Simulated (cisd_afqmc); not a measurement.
Input (AFQMC/CISD/cc-pVDZ; cisd_afqmc is a phaseless AFQMC code with CISD trial states that reads the integrals written by the unnamed code):

Input for the unnamed code:
```python
import cisd_afqmc

open("ham.yaml", "w").write("""\
crystal:
  periodic: [false, false, false]
  atoms:
    - {symbol: C, position_ang: [-0.69675122, -0.22125043, -0.09549037]}
    - {symbol: C, position_ang: [0.46370529, 0.15248885, 0.19990428]}
    - {symbol: H, position_ang: [1.46164565, 0.47465959, 0.47400925]}
    - {symbol: H, position_ang: [-0.06337006, -0.06209011, -1.10049269]}
basis:
  gaussian:
    orbitals: cc-pVDZ
magnetization: {spin_polarized: false}
correlation: {method: ccsd, electrons: outside_noble_gas, hamiltonian_folder: ham}
""")
rep = cisd_afqmc.dft("ham.yaml")
e_ccsd = rep["correlation"]["coupled_cluster"]["energy"]["hartree"]
out = cisd_afqmc.run("ham", e_ccsd, trial="CISD", walkers=2000, populations=1, threads=12, dt=0.005, steps=40, early=24, settle=10, least=100,
    cut=5e-5, rank_cut=2e-4, target=0.0004, seconds=1000, seed=4, memory=62639, gpu=True)
```

Output:

```
orbitals 36, occupied [5], factors 196 of 351, rank of the doubles 91 of 155
E(HF) = -76.751972
E(CCSD) on the cut factors = -77.024997, shift to the whole factors -0.000015
Energy of the trial state on the determinant = -77.025041
  tau behind 7.2 of longer steps, mean of the populations' last blocks
   2.0  -77.03733
   4.0  -77.03764
   6.0  -77.03833
   8.0  -77.03716
  10.0  -77.03853
  12.0  -77.03898
  14.0  -77.03875
  16.0  -77.03763
  18.0  -77.03777
  20.0  -77.03760
  22.0  -77.03905
blocks 100 (0 outliers left out), error by blocks joined: 1: 0.00012, 2: 0.00015, 4: 0.00017, 8: 0.00016
E(AFQMC/CISD) = -77.03814 +/- 0.00017
```
